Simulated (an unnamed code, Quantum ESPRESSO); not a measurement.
# Band line-up of the AlAs/Ge(110) superlattice, 5 + 5 layers, a = 5.63 Å, part 2 of 7

Wanted: the band alignment of the AlAs/Ge(110) superlattice, 5 + 5 layers, a = 5.63 Å.

Quantum ESPRESSO 7.5; plane-wave DFT, LDA, GBRV ultrasoft pseudopotentials; cross-check by the unnamed code with PAW datasets.

So far. Step 3 (SCF with pw.x of bulk AlAs): The run needed 7 iterations to bring the estimated error under 1e-07 Ry.

### 4. Band structure of bulk AlAs

The density is frozen and the levels are solved along a path.

The input, a.bands.in:

```
&control
  prefix = 'a.bands'
  outdir = './out'
  pseudo_dir = './pseudo'
  calculation = 'bands'
/
&system
  ibrav = 0
  nat = 4
  ntyp = 2
  ecutwfc = 40
  ecutrho = 200
  occupations = 'smearing'
  smearing = 'fd'
  degauss = 0.002
  nbnd = 16
/
&electrons
  conv_thr = 1e-07
  mixing_beta = 0.5
  electron_maxstep = 120
/
ATOMIC_SPECIES
  Al  26.9815  al_lda_v1.uspp.F.UPF
  As  74.9216  as_lda_v1.uspp.F.UPF
CELL_PARAMETERS angstrom
  5.63000000000000 0.00000000000000 0.00000000000000
  0.00000000000000 3.98101117808026 0.00000000000000
  0.00000000000000 0.00000000000000 3.98101117808026
ATOMIC_POSITIONS crystal
  Al  0.000000000000 0.000000000000 0.000000000000
  As  0.250000000000 0.500000000000 0.000000000000
  Al  0.500000000000 0.500000000000 0.500000000000
  As  0.750000000000 0.000000000000 0.500000000000
K_POINTS crystal_b
6
  0.0000000000 0.0000000000 0.0000000000 20
  1.0000000000 0.0000000000 0.0000000000 1
  0.0000000000 0.0000000000 0.0000000000 20
  0.5000000000 0.0000000000 0.5000000000 1
  0.0000000000 0.0000000000 0.0000000000 20
  0.0000000000 0.5000000000 0.5000000000 1
```

Launch:

```sh
> cp -r out/a.save out/a.bands.save
> cp out/a.xml out/a.bands.xml
> OMP_NUM_THREADS=1 mpirun -n 4 pw.x -nk 4 -in a.bands.in > a.bands.out
```

What it wrote:

```text
[banner, memory and clock lines left out]
Program PWSCF v.7.5 starts

          URL

     Atomic positions and unit cell read from directory:
     ./out/a.bands.save/

     Found identity + (  0.5000 -0.5000 -0.5000) symmetry
     This is a supercell, fractional translations are disabled
     Message from routine setup:
     using ibrav=0 with symmetry is DISCOURAGED, use correct ibrav instead

     G-vector sticks info

     bravais-lattice index     =            0
     lattice parameter (alat)  =      10.6392  a.u.
     unit-cell volume          =     602.1321 (a.u.)^3
     number of atoms/cell      =            4
     number of atomic types    =            2
     number of electrons       =        16.00
     number of Kohn-Sham states=           16
     kinetic-energy cutoff     =      40.0000  Ry
     charge density cutoff     =     200.0000  Ry
     Exchange-correlation= SLA  PZ   NOGX NOGC
                           (   1   1   0   0   0   0   0)

     celldm(1)=  10.639158  celldm(2)=   0.000000  celldm(3)=   0.000000
     celldm(4)=   0.000000  celldm(5)=   0.000000  celldm(6)=   0.000000

     crystal axes: (cart. coord. in units of alat)
               a(1) = (   1.000000   0.000000   0.000000 )
               a(2) = (   0.000000   0.707107   0.000000 )
               a(3) = (   0.000000   0.000000   0.707107 )

     reciprocal axes: (cart. coord. in units 2 pi/alat)
               b(1) = (  1.000000  0.000000  0.000000 )
               b(2) = (  0.000000  1.414214  0.000000 )
               b(3) = (  0.000000  0.000000  1.414214 )

     PseudoPot. # 1 for Al read from file:
     ./pseudo/al_lda_v1.uspp.F.UPF
     Pseudo is Ultrasoft + core correction, Zval =  3.0
     Generated by new atomic code, or converted to UPF format
     Using radial grid of  893 points,  3 beta functions with:
                l(1) =   0
                l(2) =   1
                l(3) =   2
     Q(r) pseudized with  8 coefficients,  rinner =    0.900   0.900   0.900
                                                       0.900   0.900

     PseudoPot. # 2 for As read from file:
     ./pseudo/as_lda_v1.uspp.F.UPF
     Pseudo is Ultrasoft + core correction, Zval =  5.0
     Generated by new atomic code, or converted to UPF format
     Using radial grid of  875 points,  6 beta functions with:
                l(1) =   0
                l(2) =   0
                l(3) =   1
                l(4) =   1
                l(5) =   2
                l(6) =   2
     Q(r) pseudized with  8 coefficients,  rinner =    1.300   1.300   1.300
                                                       1.300   1.300

     atomic species   valence    mass     pseudopotential
     Al                3.00    26.98150     Al( 1.00)
     As                5.00    74.92160     As( 1.00)

      8 Sym. Ops. (no inversion) found

   Cartesian axes

     site n.     atom                  positions (alat units)
         1        Al     tau(   1) = (   0.0000000   0.0000000   0.0000000  )
         2        As     tau(   2) = (   0.2500000   0.3535534   0.0000000  )
         3        Al     tau(   3) = (   0.5000000   0.3535534   0.3535534  )
         4        As     tau(   4) = (   0.7500000   0.0000000   0.3535534  )

     number of k points=    63  Fermi-Dirac smearing, width (Ry)=  0.0020
                       cart. coord. in units 2pi/alat
        k(    1) = (   0.0000000   0.0000000   0.0000000), wk =   0.0317460
        k(    2) = (   0.0500000   0.0000000   0.0000000), wk =   0.0317460
        k(    3) = (   0.1000000   0.0000000   0.0000000), wk =   0.0317460
        k(    4) = (   0.1500000   0.0000000   0.0000000), wk =   0.0317460
        k(    5) = (   0.2000000   0.0000000   0.0000000), wk =   0.0317460
        k(    6) = (   0.2500000   0.0000000   0.0000000), wk =   0.0317460
        k(    7) = (   0.3000000   0.0000000   0.0000000), wk =   0.0317460
        k(    8) = (   0.3500000   0.0000000   0.0000000), wk =   0.0317460
        k(    9) = (   0.4000000   0.0000000   0.0000000), wk =   0.0317460
        k(   10) = (   0.4500000   0.0000000   0.0000000), wk =   0.0317460
        k(   11) = (   0.5000000   0.0000000   0.0000000), wk =   0.0317460
        k(   12) = (   0.5500000   0.0000000   0.0000000), wk =   0.0317460
        k(   13) = (   0.6000000   0.0000000   0.0000000), wk =   0.0317460
        k(   14) = (   0.6500000   0.0000000   0.0000000), wk =   0.0317460
        k(   15) = (   0.7000000   0.0000000   0.0000000), wk =   0.0317460
        k(   16) = (   0.7500000   0.0000000   0.0000000), wk =   0.0317460
        k(   17) = (   0.8000000   0.0000000   0.0000000), wk =   0.0317460
        k(   18) = (   0.8500000   0.0000000   0.0000000), wk =   0.0317460
        k(   19) = (   0.9000000   0.0000000   0.0000000), wk =   0.0317460
        k(   20) = (   0.9500000   0.0000000   0.0000000), wk =   0.0317460
        k(   21) = (   1.0000000   0.0000000   0.0000000), wk =   0.0317460
        k(   22) = (   0.0000000   0.0000000   0.0000000), wk =   0.0317460
        k(   23) = (   0.0250000   0.0000000   0.0353553), wk =   0.0317460
        k(   24) = (   0.0500000   0.0000000   0.0707107), wk =   0.0317460
        k(   25) = (   0.0750000   0.0000000   0.1060660), wk =   0.0317460
        k(   26) = (   0.1000000   0.0000000   0.1414214), wk =   0.0317460
        k(   27) = (   0.1250000   0.0000000   0.1767767), wk =   0.0317460
        k(   28) = (   0.1500000   0.0000000   0.2121320), wk =   0.0317460
        k(   29) = (   0.1750000   0.0000000   0.2474874), wk =   0.0317460
        k(   30) = (   0.2000000   0.0000000   0.2828427), wk =   0.0317460
        k(   31) = (   0.2250000   0.0000000   0.3181981), wk =   0.0317460
        k(   32) = (   0.2500000   0.0000000   0.3535534), wk =   0.0317460
        k(   33) = (   0.2750000   0.0000000   0.3889087), wk =   0.0317460
        k(   34) = (   0.3000000   0.0000000   0.4242641), wk =   0.0317460
        k(   35) = (   0.3250000   0.0000000   0.4596194), wk =   0.0317460
        k(   36) = (   0.3500000   0.0000000   0.4949747), wk =   0.0317460
        k(   37) = (   0.3750000   0.0000000   0.5303301), wk =   0.0317460
        k(   38) = (   0.4000000   0.0000000   0.5656854), wk =   0.0317460
        k(   39) = (   0.4250000   0.0000000   0.6010408), wk =   0.0317460
        k(   40) = (   0.4500000   0.0000000   0.6363961), wk =   0.0317460
        k(   41) = (   0.4750000   0.0000000   0.6717514), wk =   0.0317460
        k(   42) = (   0.5000000   0.0000000   0.7071068), wk =   0.0317460
        k(   43) = (   0.0000000   0.0000000   0.0000000), wk =   0.0317460
        k(   44) = (   0.0000000   0.0353553   0.0353553), wk =   0.0317460
[...]
-7.1476  -5.3069  -0.5843   2.2050   2.6503   3.7142   4.6720   4.6721
     6.4232   7.3961   7.4966   9.2391   9.2391   9.2421  13.3983  13.3984

          k = 0.1250 0.0000 0.1768 (  2582 PWs)   bands (ev):

    -7.0921  -5.3432  -0.5105   2.0743   2.7044   3.3121   4.6168   4.6169
     6.5477   7.5042   7.8032   9.3311   9.3311   9.4417  13.2429  13.2430

          k = 0.1500 0.0000 0.2121 (  2578 PWs)   bands (ev):

    -7.0252  -5.3840  -0.4381   1.9612   2.7696   2.9027   4.5553   4.5554
     6.6753   7.5391   8.1664   9.4265   9.4265   9.7189  13.0559  13.1168

          k = 0.1750 0.0000 0.2475 (  2580 PWs)   bands (ev):

    -6.9475  -5.4275  -0.3780   1.8823   2.4938   2.8452   4.4899   4.4899
     6.8081   7.5193   8.5737   9.5163   9.5164  10.0529  12.5426  12.9643

          k = 0.2000 0.0000 0.2828 (  2577 PWs)   bands (ev):

    -6.8599  -5.4724  -0.3413   1.8524   2.0905   2.9302   4.4227   4.4228
     6.9476   7.4658   9.0131   9.5918   9.5918  10.4209  12.0373  12.5396

          k = 0.2250 0.0000 0.3182 (  2579 PWs)   bands (ev):

    -6.7633  -5.5172  -0.3356   1.6972   1.8811   3.0237   4.3558   4.3559
     7.0939   7.3943   9.4694   9.6457   9.6457  10.8047  11.5543  12.1246

          k = 0.2500 0.0000 0.3536 (  2574 PWs)   bands (ev):

    -6.6591  -5.5609  -0.3622   1.3172   1.9703   3.1242   4.2907   4.2908
     7.2448   7.3151   9.6744   9.6744   9.9055  11.1305  11.1888  11.7244

          k = 0.2750 0.0000 0.3889 (  2582 PWs)   bands (ev):

    -6.5490  -5.6023  -0.4154   0.9539   2.1145   3.2300   4.2287   4.2288
     7.2345   7.3953   9.6784   9.6785  10.1399  10.9489  11.3432  11.5566

          k = 0.3000 0.0000 0.4243 (  2573 PWs)   bands (ev):

    -6.4348  -5.6409  -0.4861   0.6107   2.3037   3.3392   4.1711   4.1712
     7.1568   7.5354   9.6620   9.6620   9.9350  10.9849  11.2508  11.8859

          k = 0.3250 0.0000 0.4596 (  2567 PWs)   bands (ev):

    -6.3193  -5.6759  -0.5652   0.2910   2.5268   3.4491   4.1186   4.1187
     7.0847   7.6456   9.6128   9.6310   9.6310  10.6531  11.7214  12.1485

          k = 0.3500 0.0000 0.4950 (  2567 PWs)   bands (ev):

    -6.2054  -5.7069  -0.6451  -0.0011   2.7730   3.5568   4.0720   4.0720
     7.0199   7.6918   9.3456   9.5918   9.5919  10.3518  12.1936  12.3219

          k = 0.3750 0.0000 0.5303 (  2569 PWs)   bands (ev):

    -6.0970  -5.7335  -0.7200  -0.2613   3.0315   3.6586   4.0317   4.0318
     6.9637   7.6343   9.1979   9.5501   9.5502  10.0853  12.4106  12.5713

          k = 0.4000 0.0000 0.5657 (  2576 PWs)   bands (ev):

    -5.9984  -5.7555  -0.7858  -0.4848   3.2904   3.7506   3.9983   3.9984
     6.9168   7.4707   9.1791   9.5106   9.5106   9.8580  12.4418  12.7342

          k = 0.4250 0.0000 0.6010 (  2560 PWs)   bands (ev):

    -5.9144  -5.7728  -0.8395  -0.6663   3.5342   3.8284   3.9720   3.9721
     6.8800   7.2523   9.2421   9.4766   9.4766   9.6746  12.4440  12.6875

          k = 0.4500 0.0000 0.6364 (  2562 PWs)   bands (ev):

    -5.8498  -5.7852  -0.8791  -0.8007   3.7419   3.8879   3.9531   3.9532
     6.8534   7.0411   9.3304   9.4506   9.4507   9.5396  12.4357  12.5658

          k = 0.4750 0.0000 0.6718 (  2562 PWs)   bands (ev):

    -5.8090  -5.7926  -0.9033  -0.8835   3.8857   3.9252   3.9417   3.9418
     6.8374   6.8882   9.4018   9.4344   9.4345   9.4569  12.4274  12.4630

          k = 0.5000 0.0000 0.7071 (  2520 PWs)   bands (ev):

    -5.7951  -5.7951  -0.9115  -0.9114   3.9379   3.9379   3.9379   3.9381
     6.8320   6.8321   9.4289   9.4289   9.4290   9.4290  12.4241  12.4242

          k = 0.0000 0.0000 0.0000 (  2541 PWs)   bands (ev):

    -7.2478  -5.2344  -0.7464   2.5522   2.5522   4.7831   4.7832   4.7832
     6.0886   6.7382   6.9675   9.0430   9.0431   9.0431  13.4730  13.8873

          k = 0.0000 0.0354 0.0354 (  2549 PWs)   bands (ev):

    -7.2394  -5.2336  -0.7396   2.5233   2.5298   4.6839   4.7578   4.7579
     6.1395   6.8423   7.0197   9.0089   9.0808   9.0809  13.5217  13.7614

          k = 0.0000 0.0707 0.0707 (  2561 PWs)   bands (ev):

    -7.2142  -5.2312  -0.7195   2.4410   2.4673   4.4329   4.6850   4.6851
     6.2875   7.1065   7.1717   8.9112   9.1912   9.1912  13.4188  13.6899

          k = 0.0000 0.1061 0.1061 (  2575 PWs)   bands (ev):

    -7.1723  -5.2274  -0.6871   2.3177   2.3762   4.1036   4.5724   4.5725
     6.5207   7.4121   7.4528   8.7622   9.3662   9.3663  13.0040  13.9241

          k = 0.0000 0.1414 0.1414 (  2593 PWs)   bands (ev):

    -7.1140  -5.2226  -0.6440   2.1686   2.2706   3.7398   4.4298   4.4299
     6.8242   7.7265   7.8281   8.5766   9.5956   9.5956  12.5648  13.5097

          k = 0.0000 0.1768 0.1768 (  2589 PWs)   bands (ev):

    -7.0398  -5.2173  -0.5927   2.0092   2.1630   3.3624   4.2672   4.2673
     7.1840   8.1017   8.1939   8.3681   9.8689   9.8689  12.1563  12.9022

          k = 0.0000 0.2121 0.2121 (  2587 PWs)   bands (ev):

    -6.9502  -5.2120  -0.5371   1.8534   2.0636   2.9816   4.0932   4.0934
     7.5872   8.1471   8.5090   8.5263  10.1769  10.1769  11.8288  12.2912

          k = 0.0000 0.2475 0.2475 (  2581 PWs)   bands (ev):

    -6.8459  -5.2072  -0.4823   1.7141   1.9797   2.6028   3.9149   3.9150
     7.9222   8.0200   8.7192   8.9912  10.5121  10.5121  11.6415  11.6950

          k = 0.0000 0.2828 0.2828 (  2581 PWs)   bands (ev):

    -6.7280  -5.2033  -0.4349   1.6030   1.9165   2.2292   3.7375   3.7376
     7.6989   8.4614   8.7756   9.4883  10.8684  10.8684  11.1363  11.6472

          k = 0.0000 0.3182 0.3182 (  2569 PWs)   bands (ev):

    -6.5976  -5.2009  -0.4023   1.5310   1.8631   1.8773   3.5653   3.5654
     7.4814   8.6791   8.8589  10.0056  10.6684  11.1995  11.2410  11.2410

          k = 0.0000 0.3536 0.3536 (  2555 PWs)   bands (ev):

    -6.4562  -5.2000  -0.3906   1.5059   1.5065   1.8640   3.4014   3.4015
     7.2725   8.4823   9.0502  10.4070  10.4535  10.7764  11.6263  11.6263

          k = 0.0000 0.3889 0.3889 (  2553 PWs)   bands (ev):

    -6.3059  -5.2009  -0.4023   1.1612   1.5310   1.8773   3.2482   3.2483
     7.0745   8.2415   8.8589  10.0056  10.6684  11.1995  12.0212  12.0213

          k = 0.0000 0.4243 0.4243 (  2557 PWs)   bands (ev):

    -6.1491  -5.2033  -0.4349   0.8299   1.6030   1.9165   3.1075   3.1076
     6.8889   7.9936   8.4614   9.4883  11.1363  11.7819  12.4234  12.4234

          k = 0.0000 0.4596 0.4596 (  2561 PWs)   bands (ev):

    -5.9890  -5.2072  -0.4822   0.5156   1.7140   1.9797   2.9808   2.9809
     6.7176   7.7594   8.0200   8.9912  11.6950  12.3880  12.8303  12.8303

          k = 0.0000 0.4950 0.4950 (  2563 PWs)   bands (ev):

    -5.8296  -5.2120  -0.5370   0.2223   1.8534   2.0636   2.8692   2.8693
     6.5622   7.5499   7.5872   8.5263  12.2912  13.0056  13.2392  13.2392

          k = 0.0000 0.5303 0.5303 (  2572 PWs)   bands (ev):

    -5.6760  -5.2173  -0.5927  -0.0450   2.0091   2.1630   2.7735   2.7736
     6.4248   7.1841   7.3708   8.1017  12.9022  13.6242  13.6465  13.6465

          k = 0.0000 0.5657 0.5657 (  2584 PWs)   bands (ev):

    -5.5343  -5.2226  -0.6439  -0.2799   2.1685   2.2706   2.6944   2.6945
     6.3079   6.8242   7.2244   7.7266  13.5097  14.0457  14.0457  14.2222

          k = 0.0000 0.6010 0.6010 (  2566 PWs)   bands (ev):

    -5.4118  -5.2274  -0.6871  -0.4751   2.3176   2.3762   2.6324   2.6325
     6.2139   6.5207   7.1113   7.4121  14.0891  14.4252  14.4252  14.7309

          k = 0.0000 0.6364 0.6364 (  2560 PWs)   bands (ev):

    -5.3164  -5.2312  -0.7195  -0.6226   2.4409   2.4673   2.5879   2.5880
     6.1449   6.2876   7.0312   7.1718  14.5989  14.7617  14.7618  15.0066

          k = 0.0000 0.6718 0.6718 (  2576 PWs)   bands (ev):

    -5.2554  -5.2336  -0.7395  -0.7149   2.5232   2.5298   2.5611   2.5612
     6.1028   6.1396   6.9834   7.0198  14.9683  15.0110  15.0111  15.0896

          k = 0.0000 0.7071 0.7071 (  2596 PWs)   bands (ev):

    -5.2344  -5.2344  -0.7465  -0.7462   2.5521   2.5521   2.5522   2.5523
     6.0886   6.0886   6.9675   6.9676  15.1069  15.1070  15.1070  15.1072

     XML data file, pseudopotentials, collected wavefunctions

```

Numbers from this step:

| Item | Value |
| --- | --- |
| valence top, on the run's zero | 4.783 eV |
| conduction bottom, on the run's zero | 6.089 eV |
| gap by band count | 1.305 eV |

Band numbers count within the set of bands kept for display; the cell holds two formula units, so the X point along 001 folds onto the zone centre. The electronic bands at the labelled points (eV, zero at the Fermi level, which the smearing puts inside the gap; v1 is the highest filled band, c1 the lowest empty one):

```
  point     v4     v3     v2     v1    c1    c2    c3    c4
      L  -1.53  -1.53  -1.53  -1.53  1.36  1.36  3.96  3.96
halfway  -3.50  -2.35  -1.18  -1.18  1.77  1.84  4.20  4.20
      Γ  -2.92  -0.69  -0.69  -0.69  0.62  1.27  1.50  3.57
halfway  -3.96  -3.61  -2.07  -2.07  1.80  3.01  3.58  4.94
      X  -2.92  -2.92  -2.92  -2.92  0.62  0.62  1.50  1.50
```

### 5. Potential by pp.x of bulk AlAs

plot_num = 11 writes the bare and Hartree potential, whose mean serves as the common reference.

The input, a.pot.in:

```
&inputpp
  prefix = 'a'
  outdir = './out'
  filplot = 'a.pot.dat'
  plot_num = 11
/
```

Launch:

```sh
> OMP_NUM_THREADS=1 mpirun -n 4 pp.x -in a.pot.in > a.pot.out
```

What it wrote:

```text
[banner, memory and clock lines left out]
Program POST-PROC v.7.5 starts

          URL

     ./out/a.save/

     IMPORTANT: XC functional enforced from input :
     Exchange-correlation= PZ
                           (   1   1   0   0   0   0   0)
     Any further DFT definition will be discarded
     Please, verify this is what you really want

     Calling punch_plot, plot_num =  11
     Writing data to file  a.pot.dat
     Message from routine chdens:
     namelist plot not found or invalid, exiting
```

Electrostatic potential energy of an electron; zero at the Fermi level, which the smearing puts inside the gap. Potential energy, planar mean against z:

z (Å), potential energy, planar mean (eV) and a bar from the least value:
```
     0.00       9.24 ##############################
     0.11       8.58 ############################
     0.22       6.72 #######################
     0.44       1.16 ########
     0.55      -0.92 ##
     0.66      -1.56 
     0.77      -1.02 #
     0.88      -0.40 ###
     1.11      -0.40 ###
     1.22      -1.02 #
     1.33      -1.56 
     1.44      -0.92 ##
     1.55       1.16 ########
     1.77       6.72 #######################
     1.88       8.58 ############################
     1.99       9.24 ##############################
     2.10       8.58 ############################
     2.32       4.01 ###############
     2.43       1.16 ########
     2.54      -0.92 ##
     2.65      -1.56 
     2.76      -1.02 #
     2.99      -0.22 ####
     3.10      -0.40 ###
     3.21      -1.02 #
     3.32      -1.56 
     3.43      -0.92 ##
     3.65       4.01 ###############
     3.76       6.72 #######################
     3.87       8.58 ############################
```

### 6. Macroscopic average of bulk AlAs

A running mean over one period damps the atomic wiggles and leaves the mean of this pseudopotential's potential.

The input, a.avg.in:

```
1
a.pot.dat
1.0
40
3
7.5230208256
```

Launch:

```sh
> OMP_NUM_THREADS=1 average.x < a.avg.in > a.avg.out
```

What it wrote:

```text
[banner, memory and clock lines left out]
Program AVERAGE v.7.5 starts

          URL

     Reading header from file  a.pot.dat
     Reading data from file  a.pot.dat
     Output written to file avg.dat

[...]
```

This step gave:

| Item | Value |
| --- | --- |
| average.x's running mean over the crystal, on the run's own zero | 7.811 eV |
| mean potential by an exact Fourier window over the crystal, on the run's own zero | 7.811 eV |

Electrostatic potential energy of an electron; zero at the Fermi level, which the smearing puts inside the gap; window 3.9810 Å. The potential energy, running mean stays at 2.34 eV for z from 0 to 3.88 Å.

(Part 2 of 7 ends here.)

[Logs are printed without paths, hosts, clocks, repeated set-up lines and the standing remarks that a program may print on its own settings, such as how far it seeks lower states.]

[Hosts, paths, dates, database ids (printed as entryN), source tags and the programs' standing remarks are cut or masked in the printed files.]

[Maps of the electrostatic potential energy from the unnamed code leave out the sawtooth potential of an applied field or a dipole correction, so their vacuum need not be flat; planar profiles and work functions include it.]
